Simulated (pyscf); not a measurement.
Optimised with ωB97X-D3(BJ)/def2-SVP in PySCF.

Q: For the elementary gas-phase step H₃C–NH–CH₃ (SMILES CNC) + H• (SMILES [H]) -> H₃C–N•–CH₃ (SMILES C[N]C) + H₂ (SMILES [H][H]) (doublet surface; H–N broken, H–H formed), what barrier and reaction energy does ωB97M-D3(BJ)/def2-TZVP give, measured from the separated reactants?

A: ΔE‡ = 7.1 kcal/mol, ΔE = -8.0 kcal/mol. Zero-point energy shifts the barrier by -1.6 kcal/mol. It is a hydrogen abstraction, with an imaginary mode of 1591i cm⁻¹. H₃C–NH–CH₃ lies 7.8 kcal/mol over its isomer H₃C–CH₂–NH₂ (electronic energy, ωB97M-D3(BJ)/def2-TZVP). H₃C–N•–CH₃ lies 10.2 kcal/mol over its isomer H₃C–CH•–NH₂ (electronic energy, ωB97M-D3(BJ)/def2-TZVP). This is the saddle that the search found; another between the same sides may lie lower. The angle at the transferred H is 158°.
